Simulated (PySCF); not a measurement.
Gas-phase reaction: 2 B(OCH3)3 = 2 BH2 + 3 O2 + 3 C2H4 + H2

Computed with PySCF and rigid-rotor harmonic-oscillator thermochemistry at 1 bar. S°(298 K) at PBE0/def2-TZVP differs from the NASA 1993 table for BH2 (+14 J/mol/K); whether the harmonic model or the table's entry is off was not settled. † marks an energy on the PBE0/def2-TZVP geometry and frequencies. MP2 freezes the core. Open shells (unrestricted): BH2 (multiplicity 2), O2 (multiplicity 3); the rest are closed-shell singlets. B3LYP is the form with VWN-RPA correlation. MP2 isn't extrapolated to the basis-set limit; its ΔH°(298 K) is 2622.5 kJ in def2-SVP and 2648.3 kJ in def2-TZVPP. The harmonic model lacks anharmonicity and excited electronic states, which grow with temperature; levels with a mode under 35 cm⁻¹ are left out. Internal rotation in B(OCH3)3 is treated as a harmonic vibration of one conformer, which makes the entropy rough.

ΔH° and ΔS° at 298 K: B3LYP/def2-TZVP† 2445 kJ, 993 J/K; MP2/def2-SVP† 2622 kJ, 993 J/K; PBE/def2-TZVP† 2446 kJ, 993 J/K; PBE0/def2-SVP† 2619 kJ, 993 J/K.

**Question.** With the heat capacities included, give log10 K (1 bar) at 500, 600, 1400, 1800, 2500 K from B3LYP/def2-TZVP†, MP2/def2-SVP†, PBE/def2-TZVP†, PBE0/def2-SVP†.

**Answer.** 
```
T (K)  B3LYP/def2-TZVP†  MP2/def2-SVP†  PBE/def2-TZVP†  PBE0/def2-SVP†
-----  ----------------  -------------  --------------  --------------
500              -203.3         -221.9          -203.4          -221.5
600              -160.6         -176.1          -160.8          -175.8
1400              -39.4          -46.0           -39.4           -45.9
1800              -19.6          -24.7           -19.6           -24.6
2500               -0.5           -4.2            -0.5            -4.1
```
